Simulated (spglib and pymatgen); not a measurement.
This cell was written in a non-standard basis with a shifted origin.

```cif
data_Mn6N8Si2
_chemical_formula_sum 'Mn6 N8 Si2'
_space_group_name_H-M_alt 'P 1'
_space_group_IT_number 1
_cell_length_a 7.98552
_cell_length_b 9.77399
_cell_length_c 6.61024
_cell_angle_alpha 47.444
_cell_angle_beta 34.129
_cell_angle_gamma 35.213
loop_
_space_group_symop_operation_xyz
  'x, y, z'
loop_
_atom_site_label
_atom_site_type_symbol
_atom_site_fract_x
_atom_site_fract_y
_atom_site_fract_z
_atom_site_occupancy
Mn1 Mn 0.80406 0.06321 0.11070 1
Mn2 Mn 0.23483 0.62612 0.33885 1
Mn3 Mn 0.86804 0.49923 0.11070 1
Mn4 Mn 0.42463 0.93632 0.89519 1
Mn5 Mn 0.42463 0.93632 0.33885 1
Mn6 Mn 0.23483 0.62612 0.89519 1
N1 N 0.75265 0.58840 0.42321 1
N2 N 0.21315 0.11382 0.65100 1
N3 N 0.75265 0.58840 0.85063 1
N4 N 0.86701 0.97404 0.42321 1
N5 N 0.86701 0.97404 0.85063 1
N6 N 0.40139 0.40483 0.17175 1
N7 N 0.37835 0.44862 0.65100 1
N8 N 0.14861 0.15761 0.17175 1
Si1 Si 0.76585 0.14640 0.56572 1
Si2 Si 0.99621 0.41604 0.56572 1
```

Problem. What is the symmetry of this crystal? Give space group, standard cell and sites.

Solution. Orthorhombic, point group mm2, Pearson symbol oP16; the primitive cell holds 16 atoms. Sites, in one of the equivalent choices of origin:

Space group Pmn2₁ (No. 31); a = 6.6102 Å, b = 5.6358 Å, c = 4.4803 Å, α = 90.00°, β = 90.00°, γ = 90.00°

| atom | site | symmetry | x | y | z |
|---|---|---|---|---|---|
| Mn | 4b | 1 | 0.2218 | 0.6551 | 0.3945 |
| Mn | 2a | m.. | 0.0000 | 0.2180 | 0.4008 |
| Si | 2a | m.. | 0.5000 | 0.1348 | 0.4458 |
| N | 4b | 1 | 0.2863 | 0.3072 | 0.3746 |
| N | 2a | m.. | 0.0000 | 0.1674 | 0.8605 |
| N | 2a | m.. | 0.0000 | 0.8764 | 0.3397 |

The structure is the DFT-relaxed one (GGA, GGA+U or r2SCAN) of Materials Project entry mp-1245396. By spglib and pymatgen, symprec 0.01 Å.
